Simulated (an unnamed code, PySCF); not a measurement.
C₃H₁₀N₂Si, SMILES NC/C=N/C[SiH3]. Atoms are numbered in the order given.

```xyz
16

N      3.1719     0.7805    -0.9651
C      2.2340     0.5534     0.1292
C      0.8436     0.3576    -0.4087
N      0.0932    -0.5904    -0.0245
C     -1.2510    -0.6793    -0.5409
Si    -2.4955    -0.3049     0.8521
H      3.3299    -0.0872    -1.4784
H      4.0791     1.0731    -0.6050
H      2.4619    -0.2991     0.7997
H      2.2234     1.4632     0.7584
H      0.5286     1.0964    -1.1770
H     -1.4477    -0.0036    -1.4016
H     -1.4483    -1.7135    -0.8753
H     -3.8852    -0.4172     0.3153
H     -2.3260    -1.2666     1.9768
H     -2.2773     1.0827     1.3534
```

Geometry: B3LYP-D3(BJ)/def2-SVP. The structure was generated by enumeration; whether it is a known compound was not checked. Other conformers were not sampled.

Two levels are set side by side: PBE-D3(BJ)/def2-SVP (unnamed code) and B3LYP-D3(BJ)/def2-SVP (unnamed code). Each level has its own optimised geometry; the coordinates shown are those of the second. Frequencies come from the Hessian of PySCF at each geometry. Differences are taken from unrounded values.

| quantity | B3LYP-D3(BJ) | PBE-D3(BJ) | PBE-D3(BJ) minus B3LYP-D3(BJ) |
|---|---|---|---|
| mean bond length (Å) | 1.309 | 1.317 | 0.008 |
| bond N1–C2 (Å) | 1.459 | 1.461 | 0.002 |
| bond C2–C3 (Å) | 1.504 | 1.505 | 0.002 |
| bond C3–N4 (Å) | 1.269 | 1.279 | 0.011 |
| bond N4–C5 (Å) | 1.443 | 1.442 | -0.001 |
| bond C5–Si6 (Å) | 1.905 | 1.913 | 0.008 |
| bond N1–H7 (Å) | 1.020 | 1.028 | 0.008 |
| bond N1–H8 (Å) | 1.019 | 1.027 | 0.008 |
| bond C2–H9 (Å) | 1.108 | 1.118 | 0.010 |
| bond C2–H10 (Å) | 1.106 | 1.115 | 0.009 |
| bond C3–H11 (Å) | 1.111 | 1.121 | 0.010 |
| bond C5–H12 (Å) | 1.112 | 1.121 | 0.009 |
| bond C5–H13 (Å) | 1.105 | 1.113 | 0.008 |
| bond Si6–H14 (Å) | 1.494 | 1.507 | 0.013 |
| bond Si6–H15 (Å) | 1.490 | 1.502 | 0.013 |
| bond Si6–H16 (Å) | 1.491 | 1.504 | 0.013 |
| highest harmonic wavenumber (cm⁻¹) | 3574 | 3498 | -76 |
| mean harmonic wavenumber (cm⁻¹) | 1345 | 1306 | -39 |
| zero-point energy (kcal/mol) | 80.78 | 78.42 | -2.36 |

GGA bonds tend to be longer and softer than those of functionals with exact exchange. Differences between two approximate levels are no errors against the true value.
